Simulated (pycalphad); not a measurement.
**Phase fractions of Ti-63.86Fe (wt.%)**

Source of the numbers: pycalphad with the COST 507 light-alloy database (1999); pressure 1 atm. These are 1990s assessments: newer ones move some temperatures and phases. Amounts are mole fractions of atoms. Diffusion is slow at the low end, where real alloys seldom reach equilibrium.

```
T (K)  LIQUID  LAVES_C14   FETI
-----  ------  ---------  -----
1700    1.000          -      -
1625    0.287      0.713      -
1550        -      0.805  0.195
1475        -      0.792  0.208
1400        -      0.778  0.222
1325        -      0.763  0.237
1250        -      0.749  0.251
1175        -      0.735  0.265
1100        -      0.721  0.279
1025        -      0.707  0.293
950         -      0.694  0.306
875         -      0.682  0.318
800         -      0.670  0.330
725         -      0.659  0.341
650         -      0.649  0.351
575         -      0.640  0.360
500         -      0.633  0.367
```

Database names, with the compositions (at.%) that they take in these runs: LAVES_C14: Fe 63-66 Ti 34-37; FETI: Ti 50 Fe 50.
